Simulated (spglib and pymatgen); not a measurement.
This cell was written in a non-standard basis with a shifted origin.

```
CELL_PARAMETERS angstrom
     -6.41366    -7.91334    11.41953
    -13.81699    -8.54607     0.57801
     -3.84179    -3.26248    -8.44369
ATOMIC_POSITIONS crystal
  Ag 0.65615 0.03489 0.11419
  Ag 0.09955 0.02049 0.74359
  Ag 0.77115 0.84889 0.91519
  Ag 0.98455 0.20649 0.94259
  K  0.56585 0.77179 0.92079
  K  0.59385 0.37959 0.84099
  K  0.18985 0.28359 0.93699
  K  0.16185 0.67579 0.01679
  N  0.45765 0.28339 0.11099
  N  0.99365 0.81189 0.20669
  N  0.76205 0.24349 0.65109
  N  0.36965 0.13589 0.75869
  N  0.29805 0.77199 0.74679
  N  0.08205 0.48799 0.03079
  N  0.38605 0.91949 0.09909
  N  0.67365 0.56739 0.82699
  O  0.66795 0.10879 0.26569
  O  0.42355 0.85319 0.52129
  O  0.92165 0.34239 0.18439
  O  0.73225 0.21049 0.57339
  O  0.75645 0.98769 0.95919
  O  0.57765 0.79069 0.33859
  O  0.09585 0.53189 0.10099
  O  0.19365 0.60709 0.36979
  O  0.33215 0.20219 0.33649
  O  0.28125 0.76579 0.62059
  O  0.83405 0.71299 0.67339
  O  0.65305 0.85729 0.07899
  O  0.99925 0.06769 0.89859
  O  0.02345 0.84489 0.28439
  O  0.65985 0.52349 0.75679
  O  0.47985 0.76429 0.18259
  O  0.24325 0.44009 0.84019
  O  0.51245 0.61529 0.01759
  O  0.10265 0.19809 0.77879
  O  0.27585 0.29109 0.67519
  O  0.56205 0.44829 0.48799
  O  0.47445 0.28959 0.23719
  O  0.08775 0.94659 0.59209
  O  0.17805 0.26469 0.51919
```

**Question.** What is the symmetry of this crystal? Give space group, standard cell and sites.

**Answer.** Monoclinic, point group 2/m, Pearson symbol mP40; the primitive cell holds 40 atoms. Sites, in one of the equivalent choices of origin:

Space group P2₁/c (No. 14); a = 8.4469 Å, b = 5.0349 Å, c = 14.4503 Å, α = 90.00°, β = 99.72°, γ = 90.00°

| atom | site | symmetry | x | y | z |
|---|---|---|---|---|---|
| K | 4e | 1 | 0.2640 | 0.0480 | 0.0679 |
| Ag | 4e | 1 | 0.1925 | 0.5858 | 0.2855 |
| N | 4e | 1 | 0.4378 | 0.1420 | 0.3355 |
| N | 4e | 1 | 0.0620 | 0.0538 | 0.4000 |
| O | 4e | 1 | 0.3237 | 0.0417 | 0.2778 |
| O | 4e | 1 | 0.5702 | 0.0264 | 0.3585 |
| O | 4e | 1 | 0.0097 | 0.3883 | 0.1614 |
| O | 4e | 1 | 0.0203 | 0.2955 | 0.3952 |
| O | 4e | 1 | 0.8273 | 0.4729 | 0.0372 |
| O | 4e | 1 | 0.4179 | 0.3722 | 0.3712 |

Structure: Materials Project mp-18429, relaxed with DFT. Worked out with spglib and pymatgen to 0.01 Å.
